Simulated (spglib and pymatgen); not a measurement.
The cell below is in an arbitrary setting: basis, origin, orientation and order of atoms are not standard.

```xyz
6
Lattice="2.8269 4.8963 7.1569 2.8269 -4.8963 7.1569 2.8269 -4.8963 0.0000" Properties=species:S:1:pos:R:3 pbc="T T T"
In     0.5681    -0.1204     0.9709
In     3.3950    -1.7525     4.5494
La     3.3950    -1.7525     8.1279
La     3.3949    -5.0167     4.5493
La     3.3950     1.5117     6.3386
La     6.2218    -3.3846     9.9171
```

Problem. Determine the space group and list the independent atoms.

Solution. Hexagonal, point group 6/mmm, Pearson symbol hP6; the primitive cell holds 6 atoms. Sites, in one of the equivalent choices of origin:

Space group P6₃/mmc (No. 194); a = 5.6538 Å, b = 5.6538 Å, c = 7.1569 Å, α = 90.00°, β = 90.00°, γ = 120.00°

```tsv
atom	site	symmetry	x	y	z
La	2a	-3m.	0.0000	0.0000	0.0000
La	2d	-6m2	0.6667	0.3333	0.2500
In	2c	-6m2	0.3333	0.6667	0.2500
```

The structure is the DFT-relaxed one (GGA, GGA+U or r2SCAN) of Materials Project entry mp-20760. By spglib and pymatgen, symprec 0.01 Å.
